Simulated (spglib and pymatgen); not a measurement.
# Dy5P12Ru19 in P-62m

```cif
data_Dy5P12Ru19
_chemical_formula_sum 'Dy5 P12 Ru19'
_space_group_name_H-M_alt 'P-62m'
_space_group_IT_number 189
_space_group_name_Hall 'P -6 -2'
_cell_length_a 12.43731
_cell_length_b 12.43731
_cell_length_c 3.96538
_cell_angle_alpha 90.000
_cell_angle_beta 90.000
_cell_angle_gamma 120.000
loop_
_atom_site_label
_atom_site_type_symbol
_atom_site_symmetry_multiplicity
_atom_site_Wyckoff_symbol
_atom_site_fract_x
_atom_site_fract_y
_atom_site_fract_z
_atom_site_occupancy
Dy1 Dy 2 c 0.33333 0.66667 0.00000 1
Dy2 Dy 3 g 0.18365 0.18365 0.50000 1
P1 P 3 f 0.00000 0.62715 0.00000 1
P2 P 6 k 0.17163 0.47707 0.50000 1
P3 P 3 f 0.00000 0.18485 0.00000 1
Ru1 Ru 6 j 0.18527 0.37733 0.00000 1
Ru2 Ru 6 k 0.12593 0.63337 0.50000 1
Ru3 Ru 1 a 0.00000 0.00000 0.00000 1
Ru4 Ru 3 g 0.71720 0.71720 0.50000 1
Ru5 Ru 3 f 0.00000 0.44555 0.00000 1
```

Task: Decompose the zone-centre vibrations into irreducible representations and say which are IR or Raman active.

Result: Point group -6m2, 36 atoms in the primitive cell, 108 modes. Γ = 11A1' + 11A2' + 25E' + 4A1'' + 10A2'' + 11E''. Acoustic: E' + A2''. IR active: 24E' + 9A2''. Raman active: 11A1' + 24E' + 11E''. Silent: 11A2' + 4A1''. (Labels as in phonopy's character tables, standard setting.)

Structure: Materials Project mp-8760, relaxed with DFT. Analysis: spglib and pymatgen, 0.01 Å.
